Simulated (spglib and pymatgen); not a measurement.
Space group C2/c (No. 15); a = 7.1639 Å, b = 11.1358 Å, c = 5.1472 Å, α = γ = 90.00°, β = 131.49°

```csv
atom,site,symmetry,x,y,z
Gd,4e,2,0.0000,0.1289,0.7500
Nb,4e,2,0.0000,0.3936,0.2500
O,8f,1,0.2549,0.0318,0.2978
O,8f,1,0.1585,0.2897,0.1615
```

List all atoms of the conventional cell.

24 atoms, in fractional coordinates:

```csv
atom,x,y,z
Gd,0.0000,0.1289,0.7500
Gd,0.0000,0.8711,0.2500
Gd,0.5000,0.3711,0.2500
Gd,0.5000,0.6289,0.7500
Nb,0.0000,0.3936,0.2500
Nb,0.0000,0.6064,0.7500
Nb,0.5000,0.1064,0.7500
Nb,0.5000,0.8936,0.2500
O,0.2451,0.4682,0.7022
O,0.2451,0.5318,0.2022
O,0.2549,0.0318,0.2978
O,0.2549,0.9682,0.7978
O,0.7451,0.0318,0.2022
O,0.7451,0.9682,0.7022
O,0.7549,0.4682,0.7978
O,0.7549,0.5318,0.2978
O,0.1585,0.2897,0.1615
O,0.1585,0.7103,0.6615
O,0.3415,0.2103,0.8385
O,0.3415,0.7897,0.3385
O,0.6585,0.2103,0.6615
O,0.6585,0.7897,0.1615
O,0.8415,0.2897,0.3385
O,0.8415,0.7103,0.8385
```

Coordinates from mp-19721 of the Materials Project (computed, not measured). By spglib and pymatgen, symprec 0.01 Å.
